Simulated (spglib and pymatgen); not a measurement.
La3PBr3: cubic, a = 12.0698 Å, b = 12.0698 Å, c = 12.0698 Å, α = 90.00°, β = 90.00°, γ = 90.00°.

**Question.** Give the spacings of the planes (-2 1 2) and (2 1 -1) and the angle between them.

**Answer.** d(-2 1 2) = 4.023 Å, d(2 1 -1) = 4.927 Å, angle between normals 132.9°; both lie in the zone [-3 2 -4].

**Question.** Give the spacings of the planes (-1 2 3) and (3 -2 2) and the angle between them.

**Answer.** d(-1 2 3) = 3.226 Å, d(3 -2 2) = 2.927 Å, angle between normals 93.7°; both lie in the zone [10 11 -4].

**Question.** Give the spacings of the planes (3 -1 1) and (232) and the angle between them.

**Answer.** d(3 -1 1) = 3.639 Å, d(232) = 2.927 Å, angle between normals 68.6°; both lie in the zone [-5 -4 11].

Coordinates from mp-1210981 of the Materials Project (computed, not measured). Analysis: spglib and pymatgen, 0.01 Å.
